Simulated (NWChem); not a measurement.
|  | SMILES | formula | geometry optimised at |
|---|---|---|---|
| A | Cl[Se]OC | CH3ClOSe | PBE0/def2-SVP |
| B | CO[SeH] | CH4OSe | PBE0/def2-SVP |
| C | FB(F)OC | CH3BF2O | PBE0/def2-SVP |
| D | O(C)[Se]I | CH3IOSe | PBE0/def2-SVP |

**Question.** Rank by vertical ionisation energy (ΔSCF), lowest first, as NWChem gives it at PBE/def2-SVP; def2 core potentials past Kr. Flexible species stand in one conformer each, which need not be the lowest.

**Answer.** D (8.27 eV), A (8.65 eV), B (8.99 eV), C (11.50 eV)
